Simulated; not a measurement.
# Relaxing random alloy of the polar orthorhombic (Pca2_1) HfO2-TiO2 line, x = 0.125 (96 atoms), part 2 of 2

How does random alloy of the polar orthorhombic (Pca2_1) HfO2-TiO2 line, x = 0.125 (96 atoms) relax, and what do bonds, charges and levels look like afterwards?

Kohn-Sham DFT, PBE, PAW (set soft_2), plane waves.

The cell: 28 Hf, 64 O and 4 Ti. The host structure and its lattice constant were typed by rule, without a check against the phase diagram. Spin–orbit coupling is left out.

So far. Step 3 (Cell and atoms relaxed): The relaxation changed the energy by -33.4 meV/atom, and atoms moved by 0.20 Å r.m.s., 0.75 Å at most.

## (5) Single point at the relaxed geometry

The electronic structure is read at the final geometry, in a run of its own.

input.yaml

```yaml
crystal:
  lattice:
    - [10.74775, 0.00855, -0.14504]
    - [0.0082, 10.08426, 0.05132]
    - [-0.13981, 0.05163, 10.1702]
  atoms:
    - { symbol: Hf, position: [0.00822, 0.13534, 0.12415] }
    - { symbol: Hf, position: [0.48018, 0.36554, 0.37954] }
    - { symbol: Hf, position: [0.25865, 0.37108, 0.12777] }
    - { symbol: Hf, position: [0.23186, 0.13411, 0.37687] }
    [... 86 atom lines left out ...]
    - { symbol: O, position: [0.93142, 0.97021, 0.5664] }
    - { symbol: O, position: [0.57135, 0.52772, 0.80181] }
    - { symbol: O, position: [0.85465, 0.73924, 0.50595] }
    - { symbol: O, position: [0.64125, 0.76909, 0.76002] }
    - { symbol: O, position: [0.60856, 0.76461, 0.5096] }
    - { symbol: O, position: [0.89279, 0.73855, 0.75435] }
kpoints:
  mp_grid: { grid: [2, 2, 2] }
hamiltonian:
  xc: pbe
scf:
  occupations: { method: fermi_dirac, width: 0.025 }
output:
  forces: true
  stress: true
  populations: true
  dos:
    method: { smearing: { sigma: 0.08 } }
    de: 0.05
    projected: { site_lists: { Hf: [Hf], O: [O], Ti: [Ti] } }
  eigenvalues: true
  write_density: true
  write_potential: true
  volumetric_format: npy
```

Launch:

```console
$ dft run input.yaml --threads 6 --pin off --max-ram 76800MiB --backend cuda --events-out ev --progress --plain --runs-dir out
```

It took 10 s on 1 × NVIDIA H100 80GB HBM3 with 6 threads of AMD EPYC 7R13 (Zen 3), shared host; peak memory 3 GiB; 22 s of CPU time.

That memory is the host's; the program planned up to 20.3 GiB on the GPU.

The run gave:

| Property | Result |
| --- | --- |
| free energy | -486677.8702 eV |
| free energy per atom | -5069.5611 eV/atom |
| SCF cycles | 11 |
| pressure | 0.00427 GPa |
| r.m.s. force component | 0.00286 eV/Å |
| longest force | 0.01262 eV/Å |
| Fermi energy | 14.94 eV |
| gap (highest filled to lowest empty level) | 3.01 eV |
| spilling of the projection | 0.002575 |

Löwdin charges by element and coordination (they lack the spilled electrons, 0.031 e an atom on average):

| element | coordination | atoms | mean charge (e) | spread | least | most |
| --- | --- | --- | --- | --- | --- | --- |
| Hf | all | 28 | 1.44 | 0.0133 | 1.41 | 1.47 |
| Hf | 6 | 4 | 1.43 | 0.011 | 1.41 | 1.44 |
| Hf | 7 | 24 | 1.44 | 0.0117 | 1.42 | 1.47 |
| O | all | 64 | -0.671 | 0.0169 | -0.710 | -0.625 |
| O | 3 | 40 | -0.664 | 0.0159 | -0.695 | -0.625 |
| O | 4 | 24 | -0.683 | 0.0108 | -0.710 | -0.666 |
| Ti | all | 4 | 1.39 | 0.0044 | 1.38 | 1.39 |

Density of states as counts of states in windows of 1 eV (from the Fermi level), total and the larger projections:

| from (eV) | to (eV) | total | O p | Hf d | Ti d |
| --- | --- | --- | --- | --- | --- |
| -10 | -7 | 0.0 | 0.0 | 0.0 | 0.0 |
| -7 | -6 | 26.8 | 18.5 | 5.5 | 0.5 |
| -6 | -5 | 85.6 | 61.2 | 17.7 | 2.7 |
| -5 | -4 | 69.7 | 54.3 | 9.6 | 1.9 |
| -4 | -3 | 82.2 | 68.9 | 8.2 | 1.6 |
| -3 | -2 | 90.5 | 81.3 | 5.3 | 1.1 |
| -2 | -1 | 29.3 | 27.7 | 0.8 | 0.2 |
| -1 | 1 | 0.0 | 0.0 | 0.0 | 0.0 |
| 1 | 2 | 17.6 | 2.2 | 1.2 | 13.8 |
| 2 | 3 | 9.1 | 1.2 | 2.0 | 5.5 |
| 3 | 4 | 57.5 | 6.4 | 41.4 | 6.3 |
| 4 | 5 | 69.8 | 9.7 | 50.9 | 3.3 |

Between -26 and -10 eV lie 520 more states.

The stored curve holds about 904 of the 1160 electrons; the rest, give or take the few that broadening carries across the Fermi level, lie in deeper levels below its range.

The levels nearest the highest filled one (over half full), pooled over k-points and spins:

| level less the highest filled one (eV) | occupation |
| --- | --- |
| -0.0961 | 2 |
| -0.0696 | 2 |
| -0.0286 | 2 |
| -0.0026 | 2 |
| -0.0021 | 2 |
| 0 | 2 |
| 3.01 | 0 |
| 3.01 | 0 |
| 3.02 | 0 |
| 3.03 | 0 |
| 3.04 | 0 |
| 3.04 | 0 |

Valence density in the ac plane at fractional y = 0.134, with atoms of Hf and Ti within 0.2 Å of it. It is the smooth field of the valence electrons, not physical close to the nuclei.

Ten steps, logarithmic in the rise over the least value, from '_' (0 e/Å³) to '@' (30 e/Å³), each cell a mean:
```
________..::==++--::....______________..::----::......______
________::++%%%%##--..________________..==****==::..________
________::**@@@@##==__________________::++####++::__________
____......==####++::____________........==++++--..__________
__........::----::______________..........::::..____________
................______________................______________
--==--........____________..::====--........______________::
%%%%**--....______________::++%%%%**--..________________::++
@@@@%%==..________________--##@@@@%%==..________________--##
%%%%**--__________________::++%%%%**--..________________::++
====--..______________......::====::........________......::
__________________........____________........____......____
__________..----::......______________..::----::......______
________..==####**--..________________..++##%%**--..________
________::**@@@@%%==..________________::##@@@@%%==..________
__......::**%%@@##==..____________....::**%%%%##--__________
__........--++++--......________........::====--..__________
........____....____........__........____________......____
--::..________________......::----..________________......::
##**==..________________..--**%%##==..________________..--**
@@%%++::________________..++%%@@@@**::________________..++%%
@@%%++..________________..==##@@%%++::....____________..++%%
**==::..________________..::==++==::........______......::++
....______..............______....____......__..........__..
```
Columns run along a (10.7 Å), rows up along c (10.2 Å). Atoms in or near the plane, at fractional coordinates: Hf at (0.01, 0.12), Hf at (0.23, 0.38), Hf at (0.03, 0.63), Hf at (0.23, 0.90), Hf at (0.51, 0.13), Hf at (0.73, 0.38), Hf at (0.53, 0.64), Ti at (0.72, 0.89).

Electrostatic potential energy in the ac plane at fractional y = 0.134, with atoms of Hf and Ti within 0.2 Å of it. With pseudopotentials it is smooth inside the atoms' cores, unlike the true potential.

Ten even steps from '0' (-26 eV) to '9' (19 eV), each cell a mean:
```
999875324689999999986446899999
999861000479999999862002689999
999850000379999999851001589999
999862001589999999863113799999
999986556799999999987567899999
888898888999998888899899999998
435789999999986335789999999986
000489999999861000489999999861
010379999999840010379999999840
000489999999851001589999999851
335789999999975335789999999975
778898888999998778898888999998
999986545789999999986445789999
999862001489999999862001489999
999850010279999999850010279999
999861000379999999861000479999
999975223689999999975324789999
889988777899998888988778899998
557899999999875456899999999876
003789999999740003689999999741
101689999998620101589999998610
002689999998730002689999998620
125899999999863236899999999852
678888778899987778998888999987
```
Columns run along a (10.7 Å; values clipped at the 3rd and 97th percentile), rows up along c (10.2 Å). Atoms in or near the plane, at fractional coordinates: Hf at (0.01, 0.12), Hf at (0.23, 0.38), Hf at (0.03, 0.63), Hf at (0.23, 0.90), Hf at (0.51, 0.13), Hf at (0.73, 0.38), Hf at (0.53, 0.64), Ti at (0.72, 0.89).

Mean Löwdin charges: Hf +1.44, O -0.67, Ti +1.39 e. The largest share in the top eV of filled states is O p (94 % of the projected weight), and in the lowest eV of empty states Ti d (78 % of the projected weight).

Local excerpt of 8 atoms (numbers count through the whole input) about Hf14, which has 6 bonded neighbours where the commonest count for Hf is 7; x, y, z are measured from there.

| atom | x | y | z | distance (Å) | bonds | Löwdin charge (e) |
| --- | --- | --- | --- | --- | --- | --- |
| Hf14 | 0.00 | 0.00 | 0.00 | 0.00 | 6 | 1.42 |
| O92 | 1.01 | 1.45 | -0.94 | 2.00 | 3 | -0.66 |
| O24 | -0.51 | -1.22 | -1.51 | 2.01 | 3 | -0.65 |
| O7 | -0.62 | 0.94 | 1.74 | 2.08 | 3 | -0.67 |
| O59 | 1.35 | -1.20 | 1.04 | 2.08 | 4 | -0.69 |
| O18 | -1.75 | 0.90 | -0.86 | 2.15 | 3 | -0.67 |
| O9 | -1.36 | -1.46 | 1.09 | 2.27 | 4 | -0.69 |
| O77 | 2.05 | 1.44 | 1.59 | 2.97 | 3 | -0.68 |

The column of bonds counts only the pairs O-Hf within 2.82 Å, O-Ti within 2.64 Å; other neighbours, such as metal atoms beside each other in a compound, aren't counted, and periodic images can show an atom twice.

## (6) K-mesh 2×3×3

Large cells are often run on few k-points; this run checks whether the reference had enough.

input.yaml: that of step 5 with these lines changed.

```diff
@@ -8,3 +8,3 @@
 kpoints:
-  mp_grid: { grid: [2, 2, 2] }
+  mp_grid: { grid: [2, 3, 3] }
 hamiltonian:
@@ -22,4 +22 @@
   eigenvalues: true
-  write_density: true
-  write_potential: true
-  volumetric_format: npy
```

Wall time 12 s (1 × NVIDIA H100 80GB HBM3 with 6 threads); peak memory 3.1 GiB; 30 s of CPU time.

That memory is the host's; the program planned up to 30.7 GiB on the GPU.

Geometry and reference: those of the single point at the relaxed geometry.

Forces differ from those of the single point at the relaxed geometry by 0.046 meV/Å r.m.s.

## (7) Coarser k-mesh (Γ alone)

 Besides, the k-mesh goes from 2×2×2 to 1×1×1.

input.yaml: that of step 6 with these lines changed.

```diff
@@ -8,3 +8,3 @@
 kpoints:
-  mp_grid: { grid: [2, 3, 3] }
+  mp_grid: { grid: [1, 1, 1] }
 hamiltonian:
```

The job ended after 3.5 s (1 × NVIDIA H100 80GB HBM3 with 6 threads; peak memory 1.2 GiB; 4.6 s of CPU time).

That memory is the host's; the program planned up to 4.6 GiB on the GPU.

Geometry and reference: those of the single point at the relaxed geometry.

Forces differ from those of the single point at the relaxed geometry by 11 meV/Å r.m.s.; the energy by +3.2 meV/atom and the pressure by +0.046 GPa.

## (8) Functional HSE06

HSE06 mixes in a quarter of exact exchange at short range, which counters self-interaction, at a higher cost.

This step: Kohn-Sham DFT, HSE06, PAW (set soft_2), plane waves.

input.yaml: that of step 7 with these lines changed.

```diff
@@ -10,3 +10,3 @@
 hamiltonian:
-  xc: pbe
+  xc: hse06
 scf:
```

Run time: 56 s. Hardware: 1 × NVIDIA H100 80GB HBM3 with 6 threads; peak memory 5.3 GiB.

That memory is the host's; the program planned up to 5.7 GiB on the GPU.

The program notes that the exchange threshold is loose for the stress and the SCF threshold is loose for the stress.

Geometry and reference: those of the coarser k-mesh.

Forces differ from the reference by 85 meV/Å r.m.s.; the pressure by -5.9 GPa and the gap by +1.6 eV.

Numbers from this run:

| Quantity | Value |
| --- | --- |
| free energy | -486678.8892 eV |
| free energy per atom | -5069.5718 eV/atom |
| SCF cycles | 26 |
| pressure | -5.845 GPa |
| r.m.s. force component | 0.08803 eV/Å |
| longest force | 0.3388 eV/Å |
| Fermi energy | 14.69 eV |
| gap (highest filled to lowest empty level) | 4.647 eV |
| spilling of the projection | 0.002949 |

Length of the force by element and coordination:

| element | coordination | atoms | mean length of the force (eV/Å) | spread | least | most |
| --- | --- | --- | --- | --- | --- | --- |
| Hf | all | 28 | 0.136 | 0.0387 | 0.0564 | 0.237 |
| Hf | 6 | 4 | 0.157 | 0.0549 | 0.102 | 0.237 |
| Hf | 7 | 24 | 0.132 | 0.0341 | 0.0564 | 0.196 |
| O | all | 64 | 0.13 | 0.0766 | 0.0215 | 0.339 |
| O | 3 | 40 | 0.128 | 0.093 | 0.0215 | 0.339 |
| O | 4 | 24 | 0.134 | 0.0351 | 0.0422 | 0.191 |
| Ti | all | 4 | 0.225 | 0.0562 | 0.180 | 0.318 |

Löwdin charges by element and coordination (they lack the spilled electrons, 0.036 e an atom on average):

| element | coordination | atoms | mean charge (e) | spread | least | most |
| --- | --- | --- | --- | --- | --- | --- |
| Hf | all | 28 | 1.59 | 0.0141 | 1.56 | 1.62 |
| Hf | 6 | 4 | 1.57 | 0.0122 | 1.56 | 1.59 |
| Hf | 7 | 24 | 1.59 | 0.0123 | 1.57 | 1.62 |
| O | all | 64 | -0.741 | 0.0166 | -0.783 | -0.699 |
| O | 3 | 40 | -0.735 | 0.0156 | -0.768 | -0.699 |
| O | 4 | 24 | -0.751 | 0.0128 | -0.783 | -0.732 |
| Ti | all | 4 | 1.58 | 0.0048 | 1.57 | 1.58 |

States in the cell by windows of 1 eV, zero at the Fermi level; the larger projections on atomic orbitals stand beside the total:

| from (eV) | to (eV) | total | O p | Hf d | Hf f |
| --- | --- | --- | --- | --- | --- |
| -18 | -16 | 0.0 | 0.0 | 0.0 | 0.0 |
| -16 | -15 | 377.2 | 0.8 | 0.2 | 375.5 |
| -15 | -14 | 14.7 | 0.0 | 0.0 | 14.6 |
| -14 | -9 | 0.0 | 0.0 | 0.0 | 0.0 |
| -9 | -8 | 0.9 | 0.6 | 0.2 | 0.0 |
| -8 | -7 | 32.4 | 23.2 | 6.3 | 0.0 |
| -7 | -6 | 86.7 | 63.2 | 16.7 | 0.1 |
| -6 | -5 | 62.1 | 49.5 | 7.4 | 0.1 |
| -5 | -4 | 77.9 | 66.6 | 6.8 | 0.2 |
| -4 | -3 | 80.6 | 72.3 | 5.1 | 0.2 |
| -3 | -2 | 43.5 | 41.2 | 1.1 | 0.1 |
| -2 | 2 | 0.0 | 0.0 | 0.0 | 0.0 |
| 2 | 3 | 21.9 | 2.3 | 1.8 | 0.0 |
| 3 | 4 | 12.2 | 1.2 | 5.9 | 0.0 |
| 4 | 5 | 56.4 | 5.5 | 41.4 | 0.0 |

Between -26 and -18 eV lie 128 more states.

The stored curve holds about 904 of the 1160 electrons; the rest, give or take the few that broadening carries across the Fermi level, lie in deeper levels below its range.

The levels nearest the highest filled one (over half full), pooled over k-points and spins:

| level less the highest filled one (eV) | occupation |
| --- | --- |
| -0.232 | 2 |
| -0.208 | 2 |
| -0.169 | 2 |
| -0.148 | 2 |
| -0.0648 | 2 |
| 0 | 2 |
| 4.65 | 0 |
| 4.83 | 0 |
| 4.86 | 0 |
| 4.91 | 0 |
| 4.96 | 0 |
| 4.98 | 0 |

## (9) Functional r2SCAN (500 eV)

The meta-GGA r2SCAN uses the kinetic energy density as well as the density and its gradient. Besides, the cutoff goes from 420 to 500 eV.

This step: Kohn-Sham DFT, r2SCAN, PAW (set soft_2), plane waves.

input.yaml: that of step 8 with these lines changed.

```diff
@@ -8,5 +8,5 @@
 kpoints:
-  mp_grid: { grid: [1, 1, 1] }
+  mp_grid: { grid: [2, 2, 2] }
 hamiltonian:
-  xc: hse06
+  xc: r2scan
 scf:
```

It took 12 s on 1 × NVIDIA H100 80GB HBM3 with 6 threads; peak memory 3.6 GiB; 27 s of CPU time.

That memory is the host's; the program planned up to 22.4 GiB on the GPU.

Geometry and reference: those of the single point at the relaxed geometry.

Forces differ from those of the single point at the relaxed geometry by 39 meV/Å r.m.s.; the pressure by -5.6 GPa and the gap by +0.36 eV.

## (10) Functional PBEsol

PBEsol restores the gradient expansion of exchange for slowly varying densities and usually gives shorter bonds in solids than PBE.

This step: Kohn-Sham DFT, PBEsol, PAW (set soft_2), plane waves.

input.yaml: that of step 9 with these lines changed.

```diff
@@ -10,3 +10,3 @@
 hamiltonian:
-  xc: r2scan
+  xc: pbesol
 scf:
```

Wall time 8.4 s (1 × NVIDIA H100 80GB HBM3 with 6 threads); peak memory 3 GiB.

That memory is the host's; the program planned up to 20.3 GiB on the GPU.

Geometry and reference: those of the single point at the relaxed geometry.

Forces differ from those of the single point at the relaxed geometry by 35 meV/Å r.m.s.; the pressure by -7.2 GPa and the gap by -0.020 eV.

## (11) The ladder side by side

Each row is set against the single point at the relaxed geometry (Kohn-Sham DFT, PBE, PAW (set soft_2), plane waves; r.m.s. force component 0.00286 eV/Å). Energies are set beside the reference only for runs with its functional, potentials and electron count. Times are for 1 × NVIDIA H100 80GB HBM3 with 6 threads of AMD EPYC 7R13 (Zen 3), shared host. The reference's time includes grids, which some other runs skip.

| run | Δ force, r.m.s. (meV/Å) | Δ energy (meV/atom) | Δ pressure (GPa) | Δ gap (eV) | cycles | time | host memory (GiB) | planned on the GPU (GiB) |
| --- | --- | --- | --- | --- | --- | --- | --- | --- |
| reference | - | - | - | - | 11 | 10 s | 3.0 | 20 |
| k-mesh 2×3×3 | 0.046 | -0.0073 | 2.0e-4 | 0.0021 | 11 | 12 s | 3.1 | 31 |
| coarser k-mesh (Γ alone) | 11.5 | 3.21 | 0.0458 | 0.0012 | 11 | 3.5 s | 1.2 | 4.6 |
| functional r2SCAN (500 eV) | 38.6 | - | -5.59 | 0.362 | 11 | 12 s | 3.6 | 22 |
| functional PBEsol | 35.3 | - | -7.23 | -0.0198 | 11 | 8.4 s | 3.0 | 20 |

## (12) Summary of results

| Quantity | Value |
| --- | --- |
| energy change in the relaxation | -33.37 meV/atom |
| r.m.s. displacement | 0.202 Å |
| largest displacement | 0.747 Å |
| free energy per atom | -5069.5611 eV/atom |
| density | 9.362 g/cm³ |
| pressure | 0.00427 GPa |
| r.m.s. force component | 0.00286 eV/Å |
| gap (highest filled to lowest empty level) | 3.01 eV |
| wall time of the 8 DFT runs | 2.9 min |

Relaxation lowers the energy by 33.4 meV/atom and moves atoms by 0.20 Å r.m.s.; the r.m.s. force component goes from 0.61 to 0.0029 eV/Å. Displacements are taken in the final cell, so they leave out its strain. By the final cutoffs 8 of 224 bonded pairs parted and 0 joined. The cell grew by 3.8 % in volume. First to last step the energy falls by 3.203 eV, across changes of basis; the largest move, 0.75 Å, is that of O72. The O-Ti bonds change most in mean length: from 2.144 Å (spread 0.076) to 2.025 Å (spread 0.152), and their number from 28 to 24. Counting bonds as in the table, 86 % of Hf atoms have 7, 62 % of O atoms have 3 and all Ti atoms have 6 bonded neighbours. The highest filled and lowest empty levels differ by 3.01 eV (on the run's k-points); a semilocal functional tends to put such gaps too low.

Among the changes of functional, dispersion, potentials or spin set against this reference, functional r2SCAN (500 eV) moves the forces most, by 39 meV/Å r.m.s.

[Logs are printed without paths, hosts, clocks, repeated set-up lines and the standing remarks that a program may print on its own settings, such as how far it seeks lower states.]

[Hosts, paths, dates, database ids (printed as entryN), source tags and the programs' standing remarks are cut or masked in the printed files.]
